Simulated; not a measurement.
Input and output of a self-consistent single point for Ge (R-3m, 2 atoms in the cell) (unnamed code).

Computed with PBE (plane waves, PAW; the unnamed code).

```
CELL_PARAMETERS angstrom
      0.00000     2.84314     2.84314
      2.84314     0.00000     2.84314
      2.84314     2.84314     0.00000
ATOMIC_POSITIONS crystal
  Ge 0.00508 0.00508 0.00508
  Ge 0.25000 0.25000 0.25000
```

Reference input (self-consistent single point, DFT, PBE, plane waves, default PAW files): basis.ecutwfc = 30.9 Ry; kpoints.mp_grid.grid = 8 8 8; hamiltonian.xc = pbe; hamiltonian.pseudopotentials = {kind: paw} (the program's default PAW files); scf.occupations.method = fermi_dirac; scf.occupations.width = 0.0007 Ry. This run's input differs from it in these lines:

Input for the unnamed code:
```diff
@@ -11,3 +11,3 @@
 kpoints:
-  mp_grid: { grid: [8, 8, 8] }
+  mp_grid: { grid: [20, 20, 20] }
 hamiltonian:
@@ -16,3 +16,3 @@
 scf:
-  occupations: { method: fermi_dirac, width: 0.0007 Ry }
+  occupations: { method: fermi_dirac, width: 0.0015 Ry }
 output:
```

Output, abridged:

```
SCF iter   1: F=—  HF=-8589.939868 eV  |F-HF|=—  |Δ(HF+E_count)|=         —  Δρ=1.51e-3  dr2=1.14e-3  ethr=1.77e-3  ⟨swp⟩=6.0  Hψ=65448  notcnv=0
all-band conjugate gradients solve this SCF's bands
preconditioner: auto → Kerker (q_TF=auto, 2.512 Å⁻¹)
SCF iter   2: F=—  HF=-8589.939523 eV  |F-HF|=—  |Δ(HF+E_count)|=   3.46e-4  Δρ=1.06e-3  dr2=5.60e-4  ethr=4.07e-6  ⟨swp⟩=2.0  Hψ=31358  notcnv=0
SCF iter   3: F=—  HF=-8589.939519 eV  |F-HF|=—  |Δ(HF+E_count)|=   3.88e-6  Δρ=6.10e-4  dr2=2.75e-4  ethr=2.00e-6  ⟨swp⟩=2.0  Hψ=21860  notcnv=0
SCF iter   4: F=—  HF=-8589.939638 eV  |F-HF|=—  |Δ(HF+E_count)|=   1.19e-4  Δρ=3.09e-4  dr2=3.09e-5  ethr=9.81e-7  ⟨swp⟩=2.0  Hψ=18043  notcnv=0
SCF iter   5: F=—  HF=-8589.939640 eV  |F-HF|=—  |Δ(HF+E_count)|=   1.73e-6  Δρ=6.00e-5  dr2=2.21e-6  ethr=1.10e-7  ⟨swp⟩=2.0  Hψ=24997  notcnv=0
SCF iter   6: F=—  HF=-8589.939643 eV  |F-HF|=—  |Δ(HF+E_count)|=   2.82e-6  Δρ=2.54e-5  dr2=1.32e-7  ethr=7.88e-9  ⟨swp⟩=2.0  Hψ=17189  notcnv=0
SCF iter   7: F=-8589.939643 eV  HF=-8589.939643 eV  |F-HF|=5.87e-8  |Δ(HF+E_count)|=   6.06e-9  Δρ=1.29e-5  dr2=3.31e-8  ethr=3.57e-10  ⟨swp⟩=5.0  Hψ=54533  notcnv=0
SCF 1 converged in 7 iterations: F = -8589.939643 eV  dr2 = 3.31e-8
Free energy (F): -8589.939643 eV
Internal energy: -8589.939562 eV  (E = F + TS)
E sigma→0 (E₀):  -8589.939602 eV
Entropy (-TS):   -0.000080 eV (-0.040 meV/atom)
Fermi energy:    8.474788 eV
--- Forces (eV/Å), atoms counted from 1 ---
  atom   1  Ge    -0.34655127    -0.34655127    -0.34655127
  atom   2  Ge     0.34655127     0.34655127     0.34655127
--- Stress (GPa, compression-positive) ---
        2.632404       0.929626       0.929626
        0.929626       2.632404       0.929626
        0.929626       0.929626       2.632404
  P = ⅓ Tr σ = 2.6324 GPa (26.324 kbar)
  The stress holds the Pulay correction. Without it, at fixed plane waves, as pw.x and ABINIT print it: P = 2.6066 GPa
```

The run converged in 7 iterations. Against the reference run the free energy drops by 5.4 meV/atom, the pressure hardly changes (2.67 to 2.63 GPa) and the largest force goes from 0.586 to 0.600 eV/Å.

The starting cell has typed, rounded lattice constants, without a prior relaxation at this level. Its lattice was rescaled by up to half a per cent. One atom was moved a little off its site on purpose. The unnamed code's pressure includes its estimate of the finite-basis (Pulay) stress.
